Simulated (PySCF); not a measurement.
Gas-phase reaction: 2 SnCl₃ + 2 NH₃ → 2 SnHCl + N₂ + 4 HCl

Method: PySCF energies (xtb for GFN2) plus ideal-gas RRHO corrections (1 bar). † marks an energy on the PBE0/def2-TZVP geometry and frequencies; other levels use their own. CCSD(T) freezes the core. Open shells (unrestricted): SnCl₃ (multiplicity 2); the rest are closed-shell singlets. GFN2 has no spin-polarisation term. B3LYP is the form with VWN-RPA correlation. Sn: scalar-relativistic def2 core potential, no spin-orbit coupling. SnCl₃, SnHCl: computed as isolated molecules; such fragments, hydroxides, amides, oligomers or adducts are transient or little studied in the gas. CCSD(T) isn't extrapolated to the basis-set limit. The harmonic model lacks anharmonicity and excited electronic states, which grow with temperature; levels with a mode under 35 cm⁻¹ are left out. Soft modes under 120 cm⁻¹ make the harmonic entropy rough for SnCl₃.

ΔH° and ΔS° at 298 K: B3LYP/def2-TZVP† 275 kJ, 399 J/K; BLYP/def2-TZVP† 248 kJ, 399 J/K; CCSD(T)/def2-SVP† 214 kJ, 399 J/K; GFN2-xTB 416 kJ, 378 J/K; HF/def2-TZVP† 275 kJ, 399 J/K.

Task: With the heat capacities included, give log10 K (1 bar) at 500, 1000, 1400, 1600, 1800 K from B3LYP/def2-TZVP†, BLYP/def2-TZVP†, CCSD(T)/def2-SVP†, GFN2-xTB, HF/def2-TZVP†.

Result: 
```csv
T (K),B3LYP/def2-TZVP†,BLYP/def2-TZVP†,CCSD(T)/def2-SVP†,GFN2-xTB,HF/def2-TZVP†
500,-7.8,-5.0,-1.4,-23.7,-7.9
1000,6.6,8.0,9.7,-1.8,6.5
1400,10.6,11.6,12.9,4.4,10.6
1600,11.9,12.7,13.9,6.3,11.8
1800,12.8,13.6,14.6,7.8,12.8
```
